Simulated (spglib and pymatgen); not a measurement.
Space group P-3m1 (No. 164); a = b = 4.244 Å, c = 5.247 Å, α = β = 90.00°, γ = 120.00°

```csv
atom,site,symmetry,x,y,z
Ga,1a,-3m.,0.0000,0.0000,0.0000
Ga,2d,3m.,0.6667,0.3333,0.3561
Pt,2d,3m.,0.3333,0.6667,0.1664
```

In the conventional cell, repeated periodically, the Ga atom at (0.6667, 0.3333, 0.3561) of the first cell is replaced by Sc; no atom relaxes.

Question: What space group results, and how do the sites split?

Answer: Trigonal, point group 3m (order 6, from 12), Pearson symbol hP5. (No energy is implied.) Sites in one of the equivalent settings:

Space group P3m1 (No. 156); a = b = 4.2439 Å, c = 5.2472 Å, α = β = 90.00°, γ = 120.00°

| atom | site | symmetry | x | y | z |
|---|---|---|---|---|---|
| Ga | 1a | 3m. | 0.0000 | 0.0000 | 0.0000 |
| Ga | 1b | 3m. | 0.3333 | 0.6667 | 0.6439 |
| Sc | 1c | 3m. | 0.6667 | 0.3333 | 0.3561 |
| Pt | 1b | 3m. | 0.3333 | 0.6667 | 0.1664 |
| Pt | 1c | 3m. | 0.6667 | 0.3333 | 0.8336 |

Coordinates from mp-21400 of the Materials Project (computed, not measured). Worked out with spglib and pymatgen to 0.01 Å.
